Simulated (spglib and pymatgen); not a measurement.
Simulated powder pattern, Cu Kα, λ = 1.54184 Å (kinematic, ideal powder, no thermal factors, no anomalous dispersion; the 14 strongest lines at most, above 1 %, up to 2θ = 90°):

```
2θ (°)  I/Imax (%)
------  ----------
16.95           17
20.40           14
28.42           99
29.57          100
41.48           52
51.76           34
52.47           18
55.84           26
61.38           19
69.00           15
72.49           11
84.38          9.1
84.94          8.6
89.86          7.8
```

Task: Which structure gives this pattern?
(A) K2RbHoV2O8, P-3m1 (No. 164), a = b = 6.0161 Å, c = 7.8132 Å, α = β = 90.00°, γ = 120.00°
(B) K2RbLaV2O8, P-3m1 (No. 164), a = b = 6.1908 Å, c = 7.9705 Å, α = β = 90.00°, γ = 120.00°
(C) K2RbYV2O8, P-3m1 (No. 164), a = b = 6.0414 Å, c = 7.8546 Å, α = β = 90.00°, γ = 120.00°

Result: C, K2RbYV2O8, P-3m1 (No. 164), a = b = 6.0414 Å, c = 7.8546 Å, α = β = 90.00°, γ = 120.00°

Other candidates: K2RbHoV2O8, DFT-relaxed, Materials Project mp-1211709; K2RbLaV2O8, DFT-relaxed, Materials Project mp-1211738.

Structure: Materials Project mp-1211701, relaxed with DFT. Analysis: spglib and pymatgen, 0.01 Å.
